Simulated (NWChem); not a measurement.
```tsv
	SMILES	formula	geometry optimised at
A	OB(O)/C=C\F	C2H4BFO2	B3LYP/6-31G* (spherical d)
B	FB1OCCO1	C2H4BFO2	B3LYP/6-31G* (spherical d)
C	C[N](C)[AlH2]	C2H8AlN	B3LYP/6-31G* (spherical d)
D	OB1OC[C@H]1F	C2H4BFO2	B3LYP/6-31G* (spherical d)
```

### Question
Rank by dipole moment, lowest first, as NWChem gives it at PBE0/def2-TZVP. Flexible species stand in one conformer each, which need not be the lowest.

### Answer
C (0.99 D), D (1.96 D), B (3.33 D), A (3.82 D)
